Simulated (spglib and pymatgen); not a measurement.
SrTb2O4: one structure

The cell below is in an arbitrary setting: basis, origin, orientation and order of atoms are not standard.

```yaml
crystal:
  lattice:
    - [-0.40501, -0.07349, -3.40681]
    - [-14.02605, -7.57029, -1.62577]
    - [-12.05261, 2.31272, -2.07358]
  atoms:
    - { symbol: O, position: [0.51981, 0.77564, 0.08651] }
    - { symbol: O, position: [0.51981, 0.02096, 0.34119] }
    - { symbol: O, position: [0.82254, 0.16228, 0.39714] }
    - { symbol: O, position: [0.21610, 0.93593, 0.72993] }
    - { symbol: O, position: [0.05857, 0.52096, 0.30243] }
    - { symbol: O, position: [0.11722, 0.22193, 0.54281] }
    - { symbol: O, position: [0.46116, 0.07467, 0.84613] }
    - { symbol: O, position: [0.82254, 0.63432, 0.42510] }
    - { symbol: O, position: [0.05857, 0.27564, 0.04775] }
    - { symbol: O, position: [0.46116, 0.72193, 0.69887] }
    - { symbol: O, position: [0.36228, 0.43593, 0.08375] }
    - { symbol: O, position: [0.21610, 0.86067, 0.30519] }
    - { symbol: O, position: [0.75584, 0.66228, 0.96384] }
    - { symbol: O, position: [0.75584, 0.13432, 0.99180] }
    - { symbol: O, position: [0.36228, 0.36067, 0.65901] }
    - { symbol: O, position: [0.11722, 0.57467, 0.69007] }
    - { symbol: Sr, position: [0.68880, 0.39660, 0.79656] }
    - { symbol: Sr, position: [0.88958, 0.90000, 0.59238] }
    - { symbol: Sr, position: [0.88958, 0.89660, 0.09578] }
    - { symbol: Sr, position: [0.68880, 0.40000, 0.29316] }
    - { symbol: Tb, position: [0.15059, 0.07207, 0.15930] }
    - { symbol: Tb, position: [0.65080, 0.06921, 0.66195] }
    - { symbol: Tb, position: [0.15059, 0.72453, 0.00684] }
    - { symbol: Tb, position: [0.42779, 0.57207, 0.38210] }
    - { symbol: Tb, position: [0.65080, 0.72739, 0.50377] }
    - { symbol: Tb, position: [0.92758, 0.22739, 0.72699] }
    - { symbol: Tb, position: [0.42779, 0.22453, 0.22964] }
    - { symbol: Tb, position: [0.92758, 0.56921, 0.88517] }
```

Q: Determine the space group and list the independent atoms.

A: Orthorhombic, point group mmm, Pearson symbol oP28; the primitive cell holds 28 atoms. Sites, in one of the equivalent choices of origin:

Space group Pnma (No. 62); a = 10.088 Å, b = 3.432 Å, c = 11.964 Å, α = β = γ = 90.00°

```csv
atom,site,symmetry,x,y,z
Sr,4c,.m.,0.2483,0.2500,0.6496
Tb,4c,.m.,0.0762,0.2500,0.3886
Tb,4c,.m.,0.0791,0.2500,0.8884
O,4c,.m.,0.0736,0.2500,0.0780
O,4c,.m.,0.0140,0.7500,0.2833
O,4c,.m.,0.3727,0.2500,0.0194
O,4c,.m.,0.2876,0.2500,0.3231
```

Coordinates from mp-18042 of the Materials Project (computed, not measured). Analysis: spglib and pymatgen, 0.01 Å.
